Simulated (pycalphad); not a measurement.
CALPHAD calculation (pycalphad, COST 507 light-alloy database (1999)), 1 atm. The database dates from 1999; later assessments differ in places, in temperatures and in the compounds included. Phase fractions are per mole of atoms. Diffusion is slow at the low end, where real alloys seldom reach equilibrium.

**Question.** Give the equilibrium state of Ti-55.6W (at.%) at 377 °C.

**Answer.** bcc, fraction 0.678, with 82.0 W at.%; hcp, fraction 0.322, with 0.01 W at.%.

**Question.** Give the equilibrium state of Ti-55.6W (at.%) at 2777 °C.

**Answer.** liquid, fraction 0.700, with 41.6 W at.%; bcc, fraction 0.300, with 88.2 W at.%.
